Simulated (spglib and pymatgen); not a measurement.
**BaTb$_{2}$ZnO$_{5}$: a form to analyse**

```cif
data_Ba4O20Tb8Zn4
_chemical_formula_sum 'Ba4 Tb8 Zn4 O20'
_space_group_name_H-M_alt 'Pnma'
_space_group_IT_number 62
_space_group_name_Hall '-P 2ac 2n'
_cell_length_a 12.49438
_cell_length_b 5.78106
_cell_length_c 7.17893
_cell_angle_alpha 90.000
_cell_angle_beta 90.000
_cell_angle_gamma 90.000
loop_
_atom_site_label
_atom_site_type_symbol
_atom_site_symmetry_multiplicity
_atom_site_Wyckoff_symbol
_atom_site_fract_x
_atom_site_fract_y
_atom_site_fract_z
_atom_site_occupancy
Ba1 Ba 4 c 0.10122 0.75000 0.07715 1
Tb1 Tb 4 c 0.29202 0.25000 0.11829 1
Tb2 Tb 4 c 0.07449 0.25000 0.39952 1
Zn1 Zn 4 c 0.14986 0.25000 0.80853 1
O1 O 4 c 0.09996 0.25000 0.07383 1
O2 O 8 d 0.22465 0.50103 0.35717 1
O3 O 8 d 0.06606 0.00233 0.66370 1
```

Question: Which lines does a powder of this crystal give with Co Kα radiation (λ = 1.79026 Å)?

Answer: Simulated powder pattern, Co Kα, λ = 1.79026 Å (kinematic, ideal powder, no thermal factors, no anomalous dispersion; the 30 strongest lines at most, above 1 %, up to 2θ = 90°):

```csv
2θ (°),d (Å),I/Imax (%),hkl
22.93,4.503,9.2,(011)
30.08,3.450,7.3,(102)
34.05,3.057,100,(311)
35.17,2.963,83,(112)
36.08,2.891,54,(020)
36.42,2.864,22,(401)
38.02,2.748,15,(410)
40.82,2.566,11,(411)
42.67,2.460,17,(312)
44.58,2.360,7.2,(501)
47.23,2.235,13,(203)
47.66,2.216,8.6,(122)
47.76,2.211,8.6,(013)
48.55,2.177,7.4,(113)
49.91,2.122,5.8,(420)
50.92,2.082,5.9,(600)
52.20,2.035,32,(421)
53.74,1.980,15,(322)
56.23,1.900,13,(403)
59.84,1.795,8.3,(004)
60.84,1.768,11,(223)
62.23,1.732,7.2,(701)
63.58,1.699,18,(331)
64.29,1.682,15,(132)
68.65,1.587,17,(423)
71.05,1.540,12,(712)
71.90,1.525,6.0,(024)
73.12,1.503,7.8,(414)
76.54,1.445,10,(040)
85.28,1.321,12,(315)
```

The structure is the DFT-relaxed one (GGA, GGA+U or r2SCAN) of Materials Project entry mp-18084. Analysis: spglib and pymatgen, 0.01 Å.
